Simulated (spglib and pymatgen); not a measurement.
An unreduced description of a crystal follows.

```cif
data_K2O24Se4V6
_chemical_formula_sum 'K2 O24 Se4 V6'
_space_group_name_H-M_alt 'P 1'
_space_group_IT_number 1
_cell_length_a 7.15860
_cell_length_b 7.15860
_cell_length_c 13.91484
_cell_angle_alpha 75.094
_cell_angle_beta 104.906
_cell_angle_gamma 60.000
loop_
_space_group_symop_operation_xyz
  'x, y, z'
loop_
_atom_site_label
_atom_site_type_symbol
_atom_site_fract_x
_atom_site_fract_y
_atom_site_fract_z
_atom_site_occupancy
K1 K 0.51028 0.33545 0.11319 1
K2 K 0.67694 0.50212 0.61319 1
O1 O 0.42621 0.88679 0.10869 1
O2 O 0.75201 0.95979 0.60869 1
O3 O 0.27721 0.35759 0.29249 1
O4 O 0.33541 0.05029 0.47939 1
O5 O 0.12561 0.97389 0.60869 1
O6 O 0.58421 0.05489 0.97939 1
O7 O 0.11221 0.94119 0.92339 1
O8 O 0.05261 0.87269 0.10869 1
O9 O 0.73641 0.31759 0.92339 1
O10 O 0.07121 0.89959 0.42339 1
O11 O 0.58311 0.67699 0.97939 1
O12 O 0.96211 0.67589 0.97939 1
O13 O 0.03851 0.26039 0.10869 1
O14 O 0.26861 0.12139 0.79249 1
O15 O 0.69481 0.90019 0.42339 1
O16 O 0.69541 0.27599 0.42339 1
O17 O 0.95751 0.42929 0.47939 1
O18 O 0.13971 0.58619 0.60869 1
O19 O 0.89101 0.36709 0.29249 1
O20 O 0.11281 0.31699 0.92339 1
O21 O 0.90051 0.74379 0.29249 1
O22 O 0.33651 0.42819 0.47939 1
O23 O 0.65481 0.11189 0.79249 1
O24 O 0.64531 0.73519 0.79249 1
Se1 Se 0.96061 0.55179 0.23019 1
Se2 Se 0.23334 0.94572 0.16959 1
Se3 Se 0.46061 0.05179 0.73019 1
Se4 Se 0.06668 0.77905 0.66959 1
V1 V 0.51171 0.20729 0.44819 1
V2 V 0.80511 0.04039 0.94819 1
V3 V 0.97201 0.66689 0.44819 1
V4 V 0.34551 0.96029 0.94819 1
V5 V 0.88521 0.50069 0.94819 1
V6 V 0.05211 0.12719 0.44819 1
```

Question: Find the space group, the conventional cell and the occupied Wyckoff positions.

Answer: Hexagonal, point group 6, Pearson symbol hP36; the primitive cell holds 36 atoms. Sites, in one of the equivalent choices of origin:

Space group P6₃ (No. 173); a = 7.1586 Å, b = 7.1586 Å, c = 11.9322 Å, α = 90.00°, β = 90.00°, γ = 120.00°

| atom | site | symmetry | x | y | z |
|---|---|---|---|---|---|
| K | 2b | 3.. | 0.6667 | 0.3333 | 0.4492 |
| V | 6c | 1 | 0.1265 | 0.3331 | 0.2842 |
| Se | 2b | 3.. | 0.6667 | 0.3333 | 0.0056 |
| Se | 2a | 3.. | 0.0000 | 0.0000 | 0.0662 |
| O | 6c | 1 | 0.2135 | 0.4129 | 0.4447 |
| O | 6c | 1 | 0.1319 | 0.2543 | 0.1285 |
| O | 6c | 1 | 0.2523 | 0.1256 | 0.3154 |
| O | 6c | 1 | 0.0826 | 0.5416 | 0.2594 |

The structure is the DFT-relaxed one (GGA, GGA+U or r2SCAN) of Materials Project entry mp-541520. Analysis: spglib and pymatgen, 0.01 Å.
